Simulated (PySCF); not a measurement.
Gas-phase reaction: Si2O(OH)6 ⇌ 2 SiO2 + 3 H2O

Energies from PySCF (xtb for GFN2), thermal terms from the rigid-rotor harmonic-oscillator model, ideal gas at 1 bar. † marks an energy on the PBE0/def2-TZVP geometry and frequencies; other levels use their own. MP2 freezes the core. 6-31G* has spherical d functions here. All species are closed-shell singlets. B3LYP is the form with VWN-RPA correlation. No R ln 2 is added for the mirror-image form of Si2O(OH)6. Si2O(OH)6: computed as isolated molecules; such fragments, hydroxides, amides, oligomers or adducts are transient or little studied in the gas. MP2 isn't extrapolated to the basis-set limit; its ΔH°(298 K) is 1143.2 kJ in def2-SVP and 1156.8 kJ in def2-TZVPP. The harmonic model lacks anharmonicity and excited electronic states, which grow with temperature; levels with a mode under 35 cm⁻¹ are left out. Internal rotation in Si2O(OH)6 is treated as a harmonic vibration of one conformer, which makes the entropy rough.

ΔH° and ΔS° at 298 K: B3LYP/6-31G* 1167 kJ, 590 J/K; GFN2-xTB 610 kJ, 557 J/K; HF/6-31G* 1320 kJ, 579 J/K; HF/def2-TZVP† 1319 kJ, 577 J/K; MP2/def2-TZVPP† 1157 kJ, 577 J/K; PBE/def2-SVP 1122 kJ, 589 J/K.

Problem. With the heat capacities included, give log10 K (1 bar) at 500, 600, 1000, 1400, 2000 K from B3LYP/6-31G*, GFN2-xTB, HF/6-31G*, HF/def2-TZVP†, MP2/def2-TZVPP†, PBE/def2-SVP.

Solution. 
```csv
T (K),B3LYP/6-31G*,GFN2-xTB,HF/6-31G*,HF/def2-TZVP†,MP2/def2-TZVPP†,PBE/def2-SVP
500,-91.1,-34.8,-107.7,-107.8,-90.8,-86.6
600,-70.9,-24.3,-84.9,-85.0,-70.8,-67.2
1000,-30.9,-3.9,-39.6,-39.7,-31.2,-28.8
1400,-14.1,4.5,-20.5,-20.6,-14.6,-12.7
2000,-1.9,10.5,-6.5,-6.6,-2.4,-0.9
```
